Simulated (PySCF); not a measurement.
Gas-phase reaction: CH2NH + HNC + 2 CH ⇌ 2 CH3CN

Method: PySCF energies (xtb for GFN2) plus ideal-gas RRHO corrections (1 bar). † marks an energy on the PBE0/def2-TZVP geometry and frequencies; other levels use their own. Open shells (unrestricted): CH (multiplicity 2); the rest are closed-shell singlets. GFN2 has no spin-polarisation term. Spin-orbit splitting is ignored; it lowers the true energy and changes the entropy of CH. B3LYP is the form with VWN-RPA correlation. CH2NH: computed as isolated molecules; such fragments, hydroxides, amides, oligomers or adducts are transient or little studied in the gas. Warning, spin contamination: CH (B3LYP/def2-TZVP†, BLYP/def2-TZVP†, PBE/def2-SVP).

PBE/def2-SVP gives ΔH°(298 K) = -1407 kJ.

**Question.** What do GFN2-xTB, BLYP/def2-TZVP†, B3LYP/def2-TZVP† give?

**Answer.** GFN2-xTB: -1550 kJ; BLYP/def2-TZVP†: -1296 kJ; B3LYP/def2-TZVP†: -1302 kJ. For scale, ΔH°(298 K) is -1407 kJ at this level, -1320 kJ at ωB97M-V/def2-TZVP†, and runs from -1550 to -1296 kJ over the 14 levels computed († marks an energy on the PBE0/def2-TZVP geometry).
